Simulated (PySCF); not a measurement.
Gas-phase reaction: GeCl₂ + 2 F₂ ⇌ GeF₄ + Cl₂

Computed with PySCF and rigid-rotor harmonic-oscillator thermochemistry at 1 bar. † marks an energy on the PBE0/def2-TZVP geometry and frequencies; other levels use their own. CCSD(T) freezes the core. 6-31G* has spherical d functions here. All species are closed-shell singlets. B3LYP is the form with VWN-RPA correlation. Ge: all electrons, no relativistic terms. CCSD(T) isn't extrapolated to the basis-set limit; its ΔH°(298 K) is -1000.8 kJ in def2-SVP and -1047.8 kJ in def2-TZVPP. The harmonic model lacks anharmonicity and excited electronic states, which grow with temperature; levels with a mode under 35 cm⁻¹ are left out.

ΔH° and ΔS° at 298 K: B3LYP/def2-TZVP† -990 kJ, -173 J/K; CCSD(T)/def2-SVP† -1001 kJ, -173 J/K; HF/6-31G* -1062 kJ, -176 J/K; PBE/def2-TZVP† -948 kJ, -173 J/K; PBE0/def2-SVP† -968 kJ, -173 J/K.

Question: With the heat capacities included, give log10 K (1 bar) at 500, 800, 1200, 1800, 2500 K from B3LYP/def2-TZVP†, CCSD(T)/def2-SVP†, HF/6-31G*, PBE/def2-TZVP†, PBE0/def2-SVP†.

Answer: 
```
T (K)  B3LYP/def2-TZVP†  CCSD(T)/def2-SVP†  HF/6-31G*  PBE/def2-TZVP†  PBE0/def2-SVP†
-----  ----------------  -----------------  ---------  --------------  --------------
500                94.4               95.5      101.7            90.0            92.1
800                55.7               56.4       60.2            53.0            54.3
1200               34.3               34.8       37.3            32.5            33.3
1800               20.1               20.4       22.0            18.9            19.5
2500               12.2               12.5       13.6            11.4            11.8
```
